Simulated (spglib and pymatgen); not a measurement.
```cif
data_B8Rh8Tm2
_chemical_formula_sum 'Tm2 B8 Rh8'
_space_group_name_H-M_alt 'P42/nmc :1'
_space_group_IT_number 137
_space_group_name_Hall 'P 4n 2n -1n'
_cell_length_a 5.32593
_cell_length_b 5.32593
_cell_length_c 7.44522
_cell_angle_alpha 90.000
_cell_angle_beta 90.000
_cell_angle_gamma 90.000
loop_
_space_group_symop_operation_xyz
  'x, y, z'
  '-y+1/2, x+1/2, z+1/2'
  '-x, -y, z'
  'y+1/2, -x+1/2, z+1/2'
  'x+1/2, -y+1/2, -z+1/2'
  '-y, -x, -z'
  '-x+1/2, y+1/2, -z+1/2'
  'y, x, -z'
  '-x+1/2, -y+1/2, -z+1/2'
  'y, -x, -z'
  'x+1/2, y+1/2, -z+1/2'
  '-y, x, -z'
  '-x, y, z'
  'y+1/2, x+1/2, z+1/2'
  'x, -y, z'
  '-y+1/2, -x+1/2, z+1/2'
loop_
_atom_site_label
_atom_site_type_symbol
_atom_site_symmetry_multiplicity
_atom_site_Wyckoff_symbol
_atom_site_fract_x
_atom_site_fract_y
_atom_site_fract_z
_atom_site_occupancy
Tm1 Tm 2 a 0.00000 0.00000 0.00000 1
B1 B 8 g 0.33154 0.00000 0.35172 1
Rh1 Rh 8 g 0.00000 0.24835 0.35436 1
```

Question: Do the factor-group analysis of the Γ-point phonons.

Answer: Point group 4/mmm, 18 atoms in the primitive cell, 54 modes. Γ = 4A1g + 2A2g + 5B1g + 2B2g + 7Eg + 2A1u + 5A2u + 2B1u + 4B2u + 7Eu. Acoustic: A2u + Eu. IR active: 4A2u + 6Eu. Raman active: 4A1g + 5B1g + 2B2g + 7Eg. Silent: 2A2g + 2A1u + 2B1u + 4B2u. (Labels as in phonopy's character tables, standard setting.)

Structure: Materials Project mp-1105638, relaxed with DFT. Worked out with spglib and pymatgen to 0.01 Å.
